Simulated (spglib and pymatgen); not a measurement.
Space group P6₃/mmc (No. 194); a = b = 4.098 Å, c = 16.119 Å, α = β = 90.00°, γ = 120.00°

| atom | site | symmetry | x | y | z |
|---|---|---|---|---|---|
| Cs | 2c | -6m2 | 0.3333 | 0.6667 | 0.2500 |
| Tb | 2a | -3m. | 0.0000 | 0.0000 | 0.0000 |
| S | 4f | 3m. | 0.6667 | 0.3333 | 0.0911 |

**Question.** Expand the sites to the full conventional cell.

**Answer.** 8 atoms, in fractional coordinates:

| atom | x | y | z |
|---|---|---|---|
| Cs | 0.3333 | 0.6667 | 0.2500 |
| Cs | 0.6667 | 0.3333 | 0.7500 |
| Tb | 0.0000 | 0.0000 | 0.0000 |
| Tb | 0.0000 | 0.0000 | 0.5000 |
| S | 0.3333 | 0.6667 | 0.5911 |
| S | 0.3333 | 0.6667 | 0.9089 |
| S | 0.6667 | 0.3333 | 0.0911 |
| S | 0.6667 | 0.3333 | 0.4089 |

The structure is the DFT-relaxed one (GGA, GGA+U or r2SCAN) of Materials Project entry mp-972199. Analysis: spglib and pymatgen, 0.01 Å.
